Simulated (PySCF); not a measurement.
Gas-phase reaction: SnH3F + H2O2 ⇌ SnO2 + 5 H + F

Method: PySCF energies plus ideal-gas RRHO corrections (1 bar). S°(298 K) at PBE0/def2-TZVP differs from the NASA 1993 table for H2O2 (-8 J/mol/K); whether the harmonic model or the table's entry is off was not settled. † marks an energy on the PBE0/def2-TZVP geometry and frequencies. Open shells (unrestricted): H (multiplicity 2), F (multiplicity 2, electronic degeneracy 6); the rest are closed-shell singlets. Spin-orbit splitting is ignored; it lowers the true energy and changes the entropy of F. Sn: scalar-relativistic def2 core potential, no spin-orbit coupling. No R ln 2 is added for the mirror-image form of H2O2. SnH3F, SnO2: computed as isolated molecules; such fragments, hydroxides, amides, oligomers or adducts are transient or little studied in the gas. The harmonic model lacks anharmonicity and excited electronic states, which grow with temperature; levels with a mode under 35 cm⁻¹ are left out. Internal rotation in H2O2 is treated as a harmonic vibration of one conformer, which makes the entropy rough.

ΔH° and ΔS° at 298 K: BLYP/def2-TZVP† 1428 kJ, 498 J/K; HF/def2-TZVP† 1213 kJ, 498 J/K; PBE/def2-TZVP† 1427 kJ, 498 J/K; PBE0/def2-QZVP† 1474 kJ, 498 J/K.

Q: With the heat capacities included, give log10 K (1 bar) at 500, 600, 800, 1000, 1800 K from BLYP/def2-TZVP†, HF/def2-TZVP†, PBE/def2-TZVP†, PBE0/def2-QZVP†.

A: 
```
T (K)  BLYP/def2-TZVP†  HF/def2-TZVP†  PBE/def2-TZVP†  PBE0/def2-QZVP†
-----  ---------------  -------------  --------------  ---------------
500             -122.7         -100.3          -122.7           -127.5
600              -97.6          -78.9           -97.5           -101.6
800              -66.0          -52.0           -66.0            -69.0
1000             -47.0          -35.8           -47.0            -49.4
1800             -12.9           -6.7           -12.9            -14.2
```
